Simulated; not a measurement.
DFT, PBE, plane waves, the program's default PAW files: BaHfO3, atoms displaced (from the phase in space group 99, mp-998552) (O3BaHf), 5 atoms. Basis and mesh were picked for this test and aren't claimed converged.

```
Item                                                      Value
------------------------------  -------------------------------
cell                            4.17, 4.17, 4.17 Å; 90, 90, 90°
distance to the nearest atom                     2.03 to 2.89 Å
task                                                         md
k mesh                                                    4×4×4
hamiltonian.xc                                              pbe
kind of files                                               paw
scf.occupations.method                              fermi_dirac
scf.occupations.width                                   0.05 eV
output.forces                                              true
md.timestep                                                1 fs
md.n_steps                                                   12
md.ensemble                                                 nve
md.temperature                                            300 K
md.initial_velocities                         maxwell_boltzmann
md.seed                                                       7
binding of workers (--pin)                                  off
k-point pools (--kpoint-pools)                                1
memory maximum (--max-ram)                                 8GiB
accuracy                                       medium (default)
basis.precision                                  auto (default)
basis.xc_grid                                       2 (default)
scf.mixing.preconditioner                        auto (default)
scf.convergence.dr2_threshold                   5e-09 (default)
scf.lower_state_search                          light (default)
k-points after symmetry                                      36
bands at the start                                           33
electrons                                                    54
plane waves at Γ                                           1365
cutoff (eV)                                                 420
FFT grid                                               30×30×30
symmetry operations                                           1
```

One run each.

All on 4 threads. Base settings, kept where nothing else is said: scf.eigensolver.kind = auto (default), scf.mixing.algorithm = auto (default) (md.density_extrapolation not set). The settings tried:
- md.density_extrapolation = transplant
- scf.mixing.algorithm = anderson
- scf.eigensolver.kind = davidson
- md.density_extrapolation = none
- md.density_extrapolation = second_order
- the base settings
- scf.mixing.algorithm = broyden

### Question
Predict which of these converge in the fewest SCF iterations (all cycles of the run, searches included).

### Answer
Fewest SCF iterations (all cycles of the run, searches included): md.density_extrapolation = second_order (40). Most among those that reach the base run's result: md.density_extrapolation = none (103). All converged.

```json
[
 {"setting": "md.density_extrapolation = second_order", "SCF iterations (all cycles of the run, searches included)": "40", "applications of H to a band": "183899", "end": "converged"},
 {"setting": "scf.mixing.algorithm = broyden", "SCF iterations (all cycles of the run, searches included)": "58", "applications of H to a band": "191957", "end": "converged"},
 {"setting": "scf.mixing.algorithm = anderson", "SCF iterations (all cycles of the run, searches included)": "61", "applications of H to a band": "197707", "end": "converged"},
 {"setting": "the base settings", "SCF iterations (all cycles of the run, searches included)": "66", "applications of H to a band": "221647", "end": "converged"},
 {"setting": "md.density_extrapolation = transplant", "SCF iterations (all cycles of the run, searches included)": "67", "applications of H to a band": "237424", "end": "converged"},
 {"setting": "scf.eigensolver.kind = davidson", "SCF iterations (all cycles of the run, searches included)": "70", "applications of H to a band": "307369", "end": "converged"},
 {"setting": "md.density_extrapolation = none", "SCF iterations (all cycles of the run, searches included)": "103", "applications of H to a band": "298094", "end": "converged"}
]
```

An iteration's cost differs between solvers, so these counts don't give the time.

Keys are those of the program.
